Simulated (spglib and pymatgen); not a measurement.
Space group F-43m (No. 216); a = b = c = 6.928 Å, α = β = γ = 90.00°

```csv
atom,site,symmetry,x,y,z
Zr,4a,-43m,0.0000,0.0000,0.0000
Ni,16e,.3m,0.6254,0.6254,0.6254
Sn,4c,-43m,0.2500,0.2500,0.2500
```

Q: Generate every atomic position in the conventional cell.

A: 24 atoms, in fractional coordinates:

```csv
atom,x,y,z
Zr,0.0000,0.0000,0.0000
Zr,0.0000,0.5000,0.5000
Zr,0.5000,0.0000,0.5000
Zr,0.5000,0.5000,0.0000
Ni,0.1254,0.1254,0.6254
Ni,0.1254,0.3746,0.8746
Ni,0.1254,0.6254,0.1254
Ni,0.1254,0.8746,0.3746
Ni,0.3746,0.1254,0.8746
Ni,0.3746,0.3746,0.6254
Ni,0.3746,0.6254,0.3746
Ni,0.3746,0.8746,0.1254
Ni,0.6254,0.1254,0.1254
Ni,0.6254,0.3746,0.3746
Ni,0.6254,0.6254,0.6254
Ni,0.6254,0.8746,0.8746
Ni,0.8746,0.1254,0.3746
Ni,0.8746,0.3746,0.1254
Ni,0.8746,0.6254,0.8746
Ni,0.8746,0.8746,0.6254
Sn,0.2500,0.2500,0.2500
Sn,0.2500,0.7500,0.7500
Sn,0.7500,0.2500,0.7500
Sn,0.7500,0.7500,0.2500
```

Coordinates from mp-30807 of the Materials Project (computed, not measured). By spglib and pymatgen, symprec 0.01 Å.
